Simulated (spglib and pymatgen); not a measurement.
**SmSi3Ni in Cmmm**

```cif
data_Ni4Si12Sm4
_chemical_formula_sum 'Sm4 Si12 Ni4'
_space_group_name_H-M_alt 'Cmmm'
_space_group_IT_number 65
_space_group_name_Hall '-C 2 2'
_cell_length_a 3.95688
_cell_length_b 21.10600
_cell_length_c 4.01565
_cell_angle_alpha 90.000
_cell_angle_beta 90.000
_cell_angle_gamma 90.000
loop_
_atom_site_label
_atom_site_type_symbol
_atom_site_symmetry_multiplicity
_atom_site_Wyckoff_symbol
_atom_site_fract_x
_atom_site_fract_y
_atom_site_fract_z
_atom_site_occupancy
Sm1 Sm 4 i 0.00000 0.16845 0.00000 1
Si1 Si 4 j 0.50000 0.44417 0.50000 1
Si2 Si 4 j 0.50000 0.21722 0.50000 1
Si3 Si 4 i 0.00000 0.44413 0.00000 1
Ni1 Ni 4 j 0.50000 0.10841 0.50000 1
```

**Question.** What layers does a cut along (010) meet, and what is the surface unit cell?

**Answer.** Surface mesh 3.957 Å × 4.016 Å, angle 90.0°, area 15.89 Å². The stacking repeats (up to a lateral shift) every 10.553 Å. Layers (atoms within 0.1 Å grouped), per mesh:

```tsv
layer	height (Å)	atoms	gap to next (Å)
1	0.00	Si2	1.11
2	1.11	Ni	1.27
3	2.38	Sm	1.03
4	3.41	Si	1.38
5	4.79	Si	1.03
6	5.82	Sm	1.27
7	7.09	Ni	1.11
8	8.20	Si2	2.36
```

Coordinates from mp-10283 of the Materials Project (computed, not measured). Analysis: spglib and pymatgen, 0.01 Å.
